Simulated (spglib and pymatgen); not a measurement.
Total pair distribution g(r) of the ideal crystal, all pairs weighted alike, broadened by a Gaussian of σ = 0.08 Å:

```csv
r (Å),g(r)
1.8,0.00
1.9,0.01
2.0,0.22
2.1,1.37
2.2,1.80
2.3,0.77
2.4,1.43
2.5,1.82
2.6,0.91
2.7,0.91
2.8,2.16
2.9,3.02
3.0,2.31
3.1,1.47
3.2,0.70
3.3,0.17
3.4,0.50
3.5,0.72
3.6,0.22
3.7,0.01
3.8,0.01
3.9,0.24
4.0,1.17
4.1,1.71
4.2,1.28
4.3,0.61
4.4,0.67
4.5,1.62
4.6,1.96
4.7,1.01
4.8,0.58
4.9,1.38
5.0,2.26
5.1,1.35
5.2,0.51
5.3,0.88
5.4,0.74
5.5,0.26
5.6,0.41
5.7,1.34
5.8,2.33
5.9,1.61
6.0,0.42
```

**Question.** To which candidate does the pair distribution belong?
A. Ba5CrN5, C2/m (No. 12), a = 10.6275 Å, b = 11.8192 Å, c = 9.4846 Å, α = γ = 90.00°, β = 110.88°
B. Ta4Ni2N, Fd-3m, origin choice 1 (No. 227), a = b = c = 11.6174 Å, α = β = γ = 90.00°
C. Ta3NO6, Cm (No. 8), a = 20.7534 Å, b = 3.8602 Å, c = 11.9404 Å, α = γ = 90.00°, β = 120.00°
D. Ta3Cr3N, Fd-3m, origin choice 1 (No. 227), a = b = c = 11.4627 Å, α = β = γ = 90.00°

**Answer.** D, Ta3Cr3N, Fd-3m, origin choice 1 (No. 227), a = b = c = 11.4627 Å, α = β = γ = 90.00°

Other candidates: Ba5CrN5, DFT-relaxed, Materials Project mp-29082; Ta3NO6, DFT-relaxed, Materials Project mp-1193678; Ta4Ni2N, DFT-relaxed, Materials Project mp-1192944.

Coordinates from mp-1193113 of the Materials Project (computed, not measured). Worked out with spglib and pymatgen to 0.01 Å.
